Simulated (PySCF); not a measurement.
Gas-phase reaction: GaOH + 2 H + 2 O ⇌ Ga(OH)3

Energies from PySCF, thermal terms from the rigid-rotor harmonic-oscillator model, ideal gas at 1 bar. † marks an energy on the PBE0/def2-TZVP geometry and frequencies; other levels use their own. MP2 and CCSD(T) freeze the core. Open shells (unrestricted): H (multiplicity 2), O (multiplicity 3); the rest are closed-shell singlets. Spin-orbit splitting is ignored; it lowers the true energy and changes the entropy of O. Ga: all electrons, no relativistic terms. GaOH, Ga(OH)3: computed as isolated molecules; such fragments, hydroxides, amides, oligomers or adducts are transient or little studied in the gas. MP2 isn't extrapolated to the basis-set limit. CCSD(T) isn't extrapolated to the basis-set limit.

| level | ΔH°(298 K), kJ |
|---|---|
| CCSD(T)/def2-SVP† | -1406 |
| HF/def2-TZVP† | -964 |
| M06-2X/def2-TZVP† | ? |
| MP2/def2-SVP† | ? |
| PBE0/def2-QZVP† | ? |
| PBE0/def2-TZVP | -1471 |
| r2SCAN/def2-TZVP† | -1510 |

Task: Complete the blanks.

Result: 
- M06-2X/def2-TZVP†, ΔH°(298 K), kJ: -1527
- MP2/def2-SVP†, ΔH°(298 K), kJ: -1472
- PBE0/def2-QZVP†, ΔH°(298 K), kJ: -1483
